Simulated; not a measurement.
Species: C6H6O2, SMILES `Oc1ccc(O)cc1` (H–O–C–C torsion 0°, C–C–O–H torsion -180°) (charge 0, multiplicity 1), formula C6H6O2.

Question: How many basis functions does frozen-core CCSD(T)/cc-pVDZ // B3LYP-D3(BJ)/def2-SVP use, how many core orbitals are frozen, and how many electrons are correlated?

Answer: 142 basis functions and 8 frozen orbitals, which leaves 42 correlated electrons. Core time is of the order of seconds.
